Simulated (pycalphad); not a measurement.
**Phase fractions of W-2.139Al (wt.%)**

All values are pycalphad results on the COST 507 light-alloy database (1999) (1 atm), not direct measurements. No gas phase is included, though pure Al would boil below 3050 K. These are 1990s assessments: newer ones move some temperatures and phases. Phase fractions are per mole of atoms. Kinetics are ignored, which matters at the lower temperatures.

| T (K) | bcc | liquid | AL2W | AL4W |
|---|---|---|---|---|
| 3050 | 0.836 | 0.164 | - | - |
| 2950 | 0.848 | 0.152 | - | - |
| 2850 | 0.859 | 0.141 | - | - |
| 2750 | 0.868 | 0.132 | - | - |
| 2650 | 0.877 | 0.123 | - | - |
| 2550 | 0.885 | 0.115 | - | - |
| 2450 | 0.893 | 0.107 | - | - |
| 2350 | 0.902 | 0.098 | - | - |
| 2250 | 0.911 | 0.089 | - | - |
| 2150 | 0.922 | 0.078 | - | - |
| 2050 | 0.934 | 0.066 | - | - |
| 1950 | 0.949 | 0.051 | - | - |
| 1850 | 0.959 | - | 0.041 | - |
| 1750 | 0.983 | - | 0.017 | - |
| 1650 | 1.000 | - | - | - |
| 1350 | 0.990 | - | - | 0.010 |
| 1250 | 0.970 | - | - | 0.030 |
| 1150 | 0.952 | - | - | 0.048 |
| 1050 | 0.936 | - | - | 0.064 |
| 950 | 0.921 | - | - | 0.079 |
| 850 | 0.907 | - | - | 0.093 |
| 750 | 0.893 | - | - | 0.107 |
| 650 | 0.881 | - | - | 0.119 |
| 550 | 0.869 | - | - | 0.131 |

Database names, with the compositions (at.%) that they take in these runs: AL2W: Al 67 W 33; AL4W: Al 80 W 20.
